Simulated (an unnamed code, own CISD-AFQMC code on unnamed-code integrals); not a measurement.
S2, SMILES `S=S` (lower triplet) (charge 0, multiplicity 3). The linear singlet lies higher and needs more than one determinant, so no gap is given.

Cartesian coordinates (Å):
SMILES: S=S
```xyz
2

S      0.9518     0.0000     0.0000
S     -0.9518     0.0000     0.0000
```
Charge 0, spin multiplicity 3.

Frozen-core correlation energies in cc-pVTZ at a geometry from B3LYP-D3(BJ)/def2-TZVP, on an HF energy of -795.09617 Ha (<S^2> = 2.05). Wave-function levels are from the unnamed code, the walk from an own CISD-AFQMC code on the unnamed code integrals (time step 0.005/Ha, trial state from CCSD amplitudes, largest double 0.08).

```json
[
 {"level": "MP2", "correlation energy (mHa)": "-312.8"},
 {"level": "CCSD", "correlation energy (mHa)": "-339.7"},
 {"level": "CCSD(T)", "correlation energy (mHa)": "-359.0"}
]
```

What correlation energy does phaseless AFQMC give, and where does it lie among these levels?

-359.8 ± 0.4 mHa (one standard error). AFQMC minus each level: MP2 -46.9 mHa, CCSD -20.0 mHa, CCSD(T) -0.8 mHa.
